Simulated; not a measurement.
# How many bands does the GW gap of MgI2 (layers cut from the bulk crystal) need?

How do accuracy and time trade against each other in G0W0 on MgI2 (layers cut from the bulk crystal)?

Program: an electronic-structure code. Level of theory: G0W0 on PBE, plane waves, PAW; PAW set soft_1. Results are calculated unless marked as measured.

## (1) Starting point

The cell holds 6 atoms: 4 I and 2 Mg. Cell: a = 4.130 Å, b = 4.130 Å, c = 43.600 Å, α = 90.0°, β = 90.0°, γ = 120.0°. It derives from MgI2. Regions: layer 1, 3 atoms (2 I and 1 Mg); layer 2, 3 atoms (2 I and 1 Mg). Vacuum lies along c.

The structure was relaxed with PBE-D3(BJ). The runs that relaxed it are not among those shown. Spin-orbit coupling is left out unless a step names it. The Coulomb interaction is cut off across the vacuum.

## (2) 315 empty bands, screening to 36 eV

Now the one-shot GW correction: screening in the RPA, then the self-energy of the levels asked for. This step takes PAW set soft_1 files.

Contents of input.yaml:

```yaml
crystal:
  lattice:
    - [4.1296737087, 0.0, 0.0]
    - [-2.0648368543, 3.576402341, 0.0]
    - [0.0, 0.0, 43.6]
  atoms:
    - { symbol: I, position: [0.6666666667, 0.3333333333, 0.3829701957] }
    - { symbol: Mg, position: [0.0, 0.0, 0.421527199] }
    - { symbol: I, position: [0.3333333333, 0.6666666667, 0.4599921761] }
    - { symbol: I, position: [0.6666666667, 0.3333333333, 0.5400078239] }
    - { symbol: Mg, position: [0.0, 0.0, 0.578472801] }
    - { symbol: I, position: [0.3333333333, 0.6666666667, 0.6170298043] }
  periodic: [true, true, false]
kpoints:
  mp_grid: { grid: [6, 6, 1] }
hamiltonian:
  xc: pbe
  pseudopotentials: { kind: paw, paw: { folder: soft_1 } }
scf:
  occupations: { method: fixed }
gw:
  n_empty_bands: 315
  ecut_chi: 36
  qp_bands: [v2, c2]
  qp_kpoints: band_edges
  screening: { model: contour_deformation }
```

Run with:

```console
$ dft run input.yaml --threads 3 --pin off --max-ram 92160MiB --backend cuda --events-out ev --progress --plain --runs-dir out --devices 1 --max-vram 13GiB
```

Numbers of over 12 decimals in the logs are rounded to 6 here.

What it wrote:

```text
GPUs: using 1 of 1 available (devices: 1).
Engine: dft, x86_64-unknown-linux-gnu
Pseudopotentials: kind: paw
Pseudopotential: I, paw, valence charge 17, recommended cutoff 420 eV (normal), soft_1/I.paw
Pseudopotential: Mg, paw, valence charge 10, recommended cutoff 420 eV (normal), soft_1/Mg.paw
Functional definition: PBE
  parameter kappa = 0.804
  parameter beta = 0.066725
  exchange = pbe_x(kappa = kappa, mu = beta*pi^2/3)
  correlation = pbe_c(beta = beta)
device memory: the entry about to start is reckoned to put 4.8 GiB on a device that reports 50.1 GiB free (of which the cap on the GPU budget leaves the run 13.0 GiB)
GPU FFT provider: cuFFT
GPU libraries: cuBLAS 13.8.2, cuFFT 12.4.0, cuSOLVER 12.3.4
Crystal: 6 atoms, lattice volume = 643.945 Å³
Basis set: ecut = 420 eV, 12409 PW (Γ)
Bands: 53, of which v1, the nominal top of the filled ones, is band 44 counted from 1 (43 counted from 0)
Symmetry: 12 space group operations
Space group: P-3m1 (ITA 164), of the structure as read, at distance tolerance 8.6e-5 Å
k-points: 7 of 36
Non-local potential: I, projectors of the file, l = 0: 2, l = 1: 2, l = 2: 2, l = 3: 1
Non-local potential: Mg, projectors of the file, l = 0: 3, l = 1: 2, l = 2: 1
PAW form: soft (Blöchl's): semilocal exchange-correlation on the pseudo side does not see the compensation charge
PAW one-centre angular grid: I, 590 points (default); XC on 64 Gauss nodes
PAW one-centre angular grid: Mg, 110 points (default); XC on 64 Gauss nodes
Initial density: superposition of atomic densities (neutral atoms: chi_scale 0, normalization atom)
Initial wavefunctions: pseudopotential atomic-orbital guess
GPU buffer pool allocated for 270000 grid points (all kernels)
GPU transforms: local potential and band sums: pruned to the plane-wave sphere, on 27×27×300
Functional: x = pbe(κ = 0.804, μ = 0.219515), c = pbe(β = 0.066725)
iter 1 solved again at ethr=1.25e-3 eV; its pass at ethr=3.10e-3 eV (dr2=1.10e0 eV) is discarded
SCF iter   1: F=—  HF=-33906.238620 eV  |F-HF|=—  |Δ(HF+E_count)|=         —  Δρ=9.33e-3  dr2=1.08e0  ethr=1.25e-3  ⟨swp⟩=2.0  Hψ=2017  notcnv=0  defer=48
preconditioner: auto → Resta (q_TF=auto, 1.958 Å⁻¹)  ε∞=1.6  [insulator: Δε(μ)=3.927 eV  Ē_g=10.686 eV  n_scr=92 (ndim 8)  ℏωp=8.3 eV  f_vac=0.679  ε∞_Penn≈1.6  vacuum switching on, ρ_ref=8.3e-3 e/Å³]
SCF iter   2: F=—  HF=-33906.000880 eV  |F-HF|=—  |Δ(HF+E_count)|=   2.38e-1  Δρ=4.53e-3  dr2=1.61e-1  ethr=1.23e-3  ⟨swp⟩=3.0  Hψ=508  notcnv=0  defer=49
SCF iter   3: F=—  HF=-33905.990992 eV  |F-HF|=—  |Δ(HF+E_count)|=   9.89e-3  Δρ=1.64e-3  dr2=3.63e-2  ethr=1.83e-4  ⟨swp⟩=4.3  Hψ=660  notcnv=0  defer=49
SCF iter   4: F=—  HF=-33905.986672 eV  |F-HF|=—  |Δ(HF+E_count)|=   4.32e-3  Δρ=5.29e-4  dr2=1.98e-3  ethr=4.13e-5  ⟨swp⟩=4.4  Hψ=663  notcnv=0  defer=49
SCF iter   5: F=—  HF=-33905.987015 eV  |F-HF|=—  |Δ(HF+E_count)|=   3.43e-4  Δρ=1.30e-4  dr2=1.56e-4  ethr=2.24e-6  ⟨swp⟩=3.4  Hψ=566  notcnv=0  defer=49
SCF iter   6: F=—  HF=-33905.987055 eV  |F-HF|=—  |Δ(HF+E_count)|=   3.96e-5  Δρ=5.90e-5  dr2=1.06e-4  ethr=1.77e-7  ⟨swp⟩=4.0  Hψ=796  notcnv=0  defer=49
SCF iter   7: F=—  HF=-33905.987042 eV  |F-HF|=—  |Δ(HF+E_count)|=   1.24e-5  Δρ=1.54e-5  dr2=1.56e-6  ethr=1.21e-7  ⟨swp⟩=2.7  Hψ=440  notcnv=0  defer=49
SCF iter   8: F=—  HF=-33905.987043 eV  |F-HF|=—  |Δ(HF+E_count)|=   1.12e-6  Δρ=3.51e-6  dr2=1.14e-7  ethr=1.78e-9  ⟨swp⟩=3.6  Hψ=678  notcnv=0  defer=47
SCF iter   9: F=-33905.987043 eV  HF=-33905.987043 eV  |F-HF|=1.75e-9  |Δ(HF+E_count)|=   1.24e-7  Δρ=6.63e-7  dr2=6.68e-9  ethr=1.14e-10  ⟨swp⟩=36.6  Hψ=2834  notcnv=0
SCF 1 converged in 9 iterations: F = -33905.987043 eV  dr2 = 6.68e-9
  greatest PAW one-centre occupation: 1.000 electrons in one spin orbital (limit 2), on the Mg atom at site 4 (counted from 0), in its partial waves of l = 0
device memory: the entry about to start is reckoned to put 5.8 GiB (of the 5.9 GiB reckoned in all, the device holds 0.1 GiB already) on a device that reports 50.2 GiB free (of which the cap on the GPU budget leaves the run 12.9 GiB)
NSCF: frozen V_eff on 7 k-points
the band table was solved once the SCF had ended and its energy, with any forces and stress, was formed, with the checks that follow a solve (2021 applications of the Hamiltonian). They found nothing against the state; the energy, forces and stress were not computed again (output.eigenvalues in the input reference)
device memory: the entry about to start is reckoned to put 6.0 GiB on a device that reports 50.3 GiB free (of which the cap on the GPU budget leaves the run 13.0 GiB)
NSCF: frozen V_eff on 7 k-points
G₀W₀ screening: q 1/7
[... further progress lines ...]
SCF converged after 9 iterations
Free energy (F): -33905.987043 eV
Harris-Foulkes:  -33905.987043 eV  (|F-HF|=1.75e-9)
Internal energy: -33905.987043 eV  (E = F + TS)
E sigma→0 (E₀):  -33905.987043 eV
Fermi energy:    -6.330992 eV
--- Per-component energies (eV) ---
  E_band       = -3232.887850
  E_kinetic    = 778.887411
  E_local      = -323978.526896  (includes V_loc(G=0)·N_el)
  E_nonlocal   = 853.824261
  E_hartree    = 160517.960560
  E_xc         = -485.385528
  E_vxc        = -513.564419  (∫ρ·V_xc dr)
  E_paw        = -19741.112109  (= ΣΔE_a)
  E_vpaw       = -1409.434749  (= ΣTr[D̂ρ^β])
  E_aug_tail   = -0.010281  (compensation charges beyond the density's cutoff)
  E_ewald      = 148148.375539
  E_smearing   = -0.000000  (= −TS)
  E_closure    = -0.000000  (closes the sum)
  Σ components = -33905.987043   (vs F -33905.987043, Δ=0.00e0)
--- Band table (eV; the first three rows and the last of 7) ---
  k-point 0: bands = [... 40 lower, -6.3799, -6.3799, -6.3310, -6.3310, -2.3789, -1.8905 (-1.8905°), -1.4175 (-1.4175°), -1.3801 (-1.3801°), ... 5 higher]
  k-point 1: bands = [... 40 lower, -6.8935, -6.6034, -6.4897, -6.4078, -1.6466 (-1.6465°), -1.5078 (-1.5078°), -0.8488 (-0.8489°), -0.7087 (-0.7088°), ... 5 higher]
  k-point 2: bands = [... 40 lower, -7.0555, -6.8275, -6.7610, -6.6460, -2.3515, -2.1665, -1.0376, -0.7253, ... 5 higher]
  k-point 6: bands = [... 40 lower, -7.3535, -7.3535, -6.9957, -6.9957, -2.1846, -1.6992, -0.2660, -0.2660, ... 5 higher]
  ° read free of the cell's end (the report's vacuum.weakly_bound_levels)
--- G₀W₀: contour deformation, 6 samples at zero and on the imaginary axis and 1 off it, 36 q-points, 315 empty bands' worth ---
  eigenvalues of the whole cell's RPA ε∞ on this k-mesh (on a slab, of 1 + 4πα/V) = 1.2290, 2.0126, 2.0126; static W/v taken at q = 0 is 0.619014
  gw.qp_kpoints: band_edges: 6 of 7 stored k-points solved, in 1 pass; an edge of the gap read off the rows below is read off those points alone
    valence top: of the k-points left out ik 5 came nearest to being solved in a further pass, in band 44 (counted from 1, as in the quasiparticle table): it holds the edge there only if its correction is more favourable than any solved in that band by at least 0.556 eV; those differ by 0.133 eV
    conduction bottom: of the k-points left out ik 5 came nearest to being solved in a further pass, in band 45 (counted from 1, as in the quasiparticle table): it holds the edge there only if its correction is more favourable than any solved in that band by at least 0.584 eV; those differ by 0.245 eV
    ik  band        ε_KS         Σx   Σc(E_QP)       V_xc       Z   E_QP_lin       E_QP  E_QP is
     0    43     -6.3310   -17.7626     1.9231   -15.0754  0.8037    -7.1027    -7.0951  root
     0    44     -6.3310   -17.7626     1.9231   -15.0754  0.8037    -7.1027    -7.0951  root
     0    45     -2.3789    -6.8733    -3.0261   -10.8651  0.8298    -1.4027    -1.4132  root
     0    46     -1.8905    -6.9223    -3.0174   -10.9830  0.8270    -0.8340    -0.8472  root
     1    43     -6.4897   -17.6321     1.9566   -14.8718  0.8015    -7.3021    -7.2932  root
     1    44     -6.4078   -17.7126     1.9443   -14.9936  0.8029    -7.1904    -7.1825  root
     1    45     -1.6466    -7.5189    -3.1239   -11.7756  0.8185    -0.4973    -0.5138  root
     1    46     -1.5078    -7.2952    -3.1436   -11.5843  0.8173    -0.3449    -0.3623  root
     2    43     -6.7610   -17.4102     2.0172   -14.5387  0.7985    -7.6259    -7.6153  root
     2    44     -6.6460   -17.5234     1.9965   -14.7083  0.8003    -7.4739    -7.4645  root
     2    45     -2.3515    -6.5620    -3.0560   -10.6515  0.8184    -1.3053    -1.3181  root
     2    46     -2.1665    -6.4352    -3.0979   -10.5742  0.8173    -1.1119    -1.1253  root
     3    43     -6.8943   -17.3210     2.0495   -14.3936  0.7969    -7.7837    -7.7722  root
     3    44     -6.7692   -17.4390     2.0251   -14.5735  0.7989    -7.6198    -7.6097  root
     3    45     -2.7341    -6.4521    -2.9705   -10.4222  0.8206    -1.7230    -1.7345  root
     3    46     -2.6701    -6.3903    -2.9727   -10.3576  0.8203    -1.6641    -1.6755  root
     4    43     -6.8516   -17.1784     2.0359   -14.2588  0.7985    -7.7468    -7.7353  root
     4    44     -6.6450   -17.4558     2.0130   -14.6075  0.8001    -7.4902    -7.4803  root
     4    45     -1.5662    -7.6491    -3.1867   -12.0467  0.8105    -0.3351    -0.3554  root
     4    46     -1.5069    -7.5412    -3.2246   -11.9841  0.8093    -0.2677    -0.2887  root
     6    43     -6.9957   -17.2148     2.0859   -14.2321  0.7961    -7.9048    -7.8925  root
     6    44     -6.9957   -17.2148     2.0859   -14.2321  0.7961    -7.9048    -7.8925  root
     6    45     -2.1846    -6.5418    -3.0137   -10.5906  0.8178    -1.1362    -1.1494  root
     6    46     -1.6992    -7.2585    -3.1289   -11.5829  0.8116    -0.4840    -0.5038  root
```

The job ended after 22 s (1 × NVIDIA H100 80GB HBM3 (shared by 6 runs) with 3 threads of AMD EPYC 7R13 (Zen 3), shared host; peak memory 1.9 GiB; 35 s of CPU time).

In the SCF lines HF is the Harris–Foulkes energy and dr2 the Hartree energy of the density residual, in eV; the loop may stop once dr2 is under the threshold and the program's other checks hold. Hψ counts applications of the Hamiltonian.

Numbers from this step:

- bands summed: 359
- plane waves in the screening matrix: 295
- q-points in the mesh: 36
- G0W0 gap on the mesh: 5.361 eV
- k of the valence top: 0, 0, 0
- k of the conduction bottom: 0, -0.5, 0
- starting gap on the mesh: 3.597 eV
- Z at the valence top: 0.8037
- Z at the conduction bottom: 0.8206
- least direct G0W0 gap on the computed points: 5.682 eV

The gap on the mesh goes from 3.60 eV to 5.36 eV, a correction of +1.76 eV. Between the two edge states, bare exchange in place of the xc potential would open the gap by 6.66 eV, and correlation takes back 4.89 eV.

## (3) 766 empty bands, screening to 65 eV

Another rung: the empty bands reach about as high as the screening cutoff, so the two stay in balance.

input.yaml, as its differences from that of step 2:

```diff
@@ -20,5 +20,6 @@
   occupations: { method: fixed }
+  convergence: { dr2_threshold: 1.0e-10 }
 gw:
-  n_empty_bands: 315
-  ecut_chi: 36
+  n_empty_bands: 766
+  ecut_chi: 65.0
   qp_bands: [v2, c2]
```

What it wrote:

```text
GPUs: using 1 of 1 available (devices: 1).
[...]
GPU FFT provider: cuFFT
GPU libraries: cuBLAS 13.8.2, cuFFT 12.4.0, cuSOLVER 12.3.4
Crystal: 6 atoms, lattice volume = 643.945 Å³
Basis set: ecut = 420 eV, 12409 PW (Γ)
Bands: 53, of which v1, the nominal top of the filled ones, is band 44 counted from 1 (43 counted from 0)
Symmetry: 12 space group operations
[...]
k-points: 7 of 36
[...]
GPU buffer pool allocated for 270000 grid points (all kernels)
[...]
SCF iter  11: F=-33905.987043 eV  HF=-33905.987043 eV  |F-HF|=3.27e-10  |Δ(HF+E_count)|=  8.00e-11  Δρ=4.41e-8  dr2=1.11e-11  ethr=1.00e-12  ⟨swp⟩=37.1  Hψ=2919  notcnv=0
SCF 1 converged in 11 iterations: F = -33905.987043 eV  dr2 = 1.11e-11
[...]
NSCF: frozen V_eff on 7 k-points
[...]
G₀W₀ screening: q 1/7
[... further progress lines ...]
SCF converged after 11 iterations
Free energy (F): -33905.987043 eV
[...]
Internal energy: -33905.987043 eV  (E = F + TS)
E sigma→0 (E₀):  -33905.987043 eV
Fermi energy:    -6.331037 eV
[...]
--- Band table (eV; the first three rows and the last of 7) ---
  k-point 0: bands = [... 40 lower, -6.3799, -6.3799, -6.3310, -6.3310, -2.3789, -1.8906 (-1.8906°), -1.4175 (-1.4175°), -1.3801 (-1.3801°), ... 5 higher]
  k-point 1: bands = [... 40 lower, -6.8936, -6.6035, -6.4897, -6.4078, -1.6466 (-1.6466°), -1.5078 (-1.5078°), -0.8489 (-0.8489°), -0.7087 (-0.7089°), ... 5 higher]
  k-point 2: bands = [... 40 lower, -7.0556, -6.8275, -6.7610, -6.6460, -2.3516, -2.1665, -1.0376, -0.7254, ... 5 higher]
  k-point 6: bands = [... 40 lower, -7.3536, -7.3536, -6.9957, -6.9957, -2.1847, -1.6992, -0.2661, -0.2661, ... 5 higher]
  ° read free of the cell's end (the report's vacuum.weakly_bound_levels)
[...]
0    43     -6.3310   -17.7626     1.6058   -15.0754  0.7972    -7.4282    -7.4125  root
     0    44     -6.3310   -17.7626     1.6058   -15.0754  0.7972    -7.4282    -7.4125  root
     0    45     -2.3789    -6.8733    -3.1639   -10.8651  0.8293    -1.5437    -1.5510  root
     0    46     -1.8906    -6.9223    -3.1771   -10.9830  0.8262    -0.9980    -1.0069  root
     1    43     -6.4897   -17.6320     1.6488   -14.8718  0.7952    -7.6185    -7.6011  root
     1    44     -6.4078   -17.7126     1.6307   -14.9936  0.7964    -7.5123    -7.4961  root
     1    45     -1.6466    -7.5189    -3.3255   -11.7756  0.8168    -0.7049    -0.7155  root
     1    46     -1.5078    -7.2952    -3.3491   -11.5844  0.8156    -0.5567    -0.5678  root
[...]
6    43     -6.9957   -17.2148     1.8025   -14.2321  0.7904    -8.1978    -8.1760  root
     6    44     -6.9957   -17.2148     1.8025   -14.2321  0.7904    -8.1978    -8.1760  root
     6    45     -2.1847    -6.5418    -3.2199   -10.5906  0.8158    -1.3477    -1.3557  root
     6    46     -1.6992    -7.2585    -3.3645   -11.5829  0.8092    -0.7274    -0.7394  root
```

Wall time 78 s (1 × NVIDIA H100 80GB HBM3 (shared by 6 runs) with 3 threads); peak memory 3.1 GiB.

Numbers from this step:

* bands summed: 810
* plane waves in the screening matrix: 783
* q-points in the mesh: 36
* G0W0 gap on the mesh: 5.487 eV
* k of the valence top: 0, 0, 0
* k of the conduction bottom: 0, -0.5, 0
* starting gap on the mesh: 3.597 eV
* Z at the valence top: 0.7972
* Z at the conduction bottom: 0.8191
* least direct G0W0 gap on the computed points: 5.861 eV

Against the run with 6×6×1 mesh, 315 empty bands, screening to 36 eV, PAW set soft_1 files, the gap moves by +0.13 eV.

## (4) Convergence and cost

Times are wall times on 1 × NVIDIA H100 80GB HBM3 (shared by 6 runs) with 3 threads of AMD EPYC 7R13 (Zen 3), shared host, good to a factor of about two.

```csv
mesh,files,frequency,bands summed,cutoff (eV),start (eV),G0W0 (eV),time,host memory (GiB)
6×6×1,PAW set soft_1,contour deformation,359,36,3.597,5.361,22 s,1.9
6×6×1,PAW set soft_1,contour deformation,810,65,3.597,5.487,78 s,3.1
```

The parts of the quasiparticle energy at the two band edges (eV; QP = start + Σx + Σc − Vxc):

```csv
run,edge,start,Σx,Σc,Vxc,Z,QP
359 bands,valence top,-6.33,-17.76,1.92,-15.08,0.80,-7.10
359 bands,conduction bottom,-2.73,-6.45,-2.97,-10.42,0.82,-1.73
810 bands,valence top,-6.33,-17.76,1.61,-15.08,0.80,-7.41
810 bands,conduction bottom,-2.73,-6.45,-3.16,-10.42,0.82,-1.93
```

## (5) Summary of results

| Item | Value |
| --- | --- |
| 359 bands, 36 eV | 5.361 eV |
| 810 bands, 65 eV | 5.487 eV |
| estimated limit in bands and cutoff | 5.59 eV |
| mesh and start | 6×6×1, PBE |

In words: A line in one over the bands through the two rungs gives 5.59 eV, +0.10 eV from the top rung; with two points alone it is an unchecked estimate. The rungs stand 0.23 eV (359 bands) and 0.10 eV (810 bands) from it. From 359 to 810 bands the gap moves by +0.13 eV while the time grows 3.5-fold. Σc changes by −0.32 eV at the valence top and −0.19 eV at the conduction bottom, so the levels themselves move more than the gap between them. The mesh in the plane is coarse for a sheet; gap and any exciton binding can still move on denser ones. The many-body steps are scalar-relativistic: spin-orbit coupling is not in them.

[Paths, hosts, dates, memory and timing lines, banners, echoed tables and standing remarks are left out of the program output.]

[Logs are printed without paths, hosts, clocks, repeated set-up lines and the standing remarks that a program may print on its own settings, such as how far it seeks lower states.]

[Runs of the session that timed out or met a known fault of the program may be left out.]

[Cells called generated may have been cut or substituted from an entry of the Crystallography Open Database or the Materials Project.]

[Hosts, paths, dates, database ids (printed as entryN), source tags and the programs' standing remarks are cut or masked in the printed files.]
